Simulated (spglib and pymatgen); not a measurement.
# Sr2Rh in Fm-3m

Space group Fm-3m (No. 225); a = b = c = 7.3019 Å, α = β = γ = 90.00°

```csv
atom,site,symmetry,x,y,z
Sr,8c,-43m,0.2500,0.2500,0.2500
Rh,4a,m-3m,0.0000,0.0000,0.0000
```

Q: Expand the sites to the full conventional cell.

A: 12 atoms, in fractional coordinates:

| atom | x | y | z |
|---|---|---|---|
| Sr | 0.2500 | 0.2500 | 0.2500 |
| Sr | 0.2500 | 0.2500 | 0.7500 |
| Sr | 0.2500 | 0.7500 | 0.2500 |
| Sr | 0.2500 | 0.7500 | 0.7500 |
| Sr | 0.7500 | 0.2500 | 0.2500 |
| Sr | 0.7500 | 0.2500 | 0.7500 |
| Sr | 0.7500 | 0.7500 | 0.2500 |
| Sr | 0.7500 | 0.7500 | 0.7500 |
| Rh | 0.0000 | 0.0000 | 0.0000 |
| Rh | 0.0000 | 0.5000 | 0.5000 |
| Rh | 0.5000 | 0.0000 | 0.5000 |
| Rh | 0.5000 | 0.5000 | 0.0000 |

Structure: Materials Project mp-1063245, relaxed with DFT. (spglib and pymatgen; tolerance 0.01 Å.)
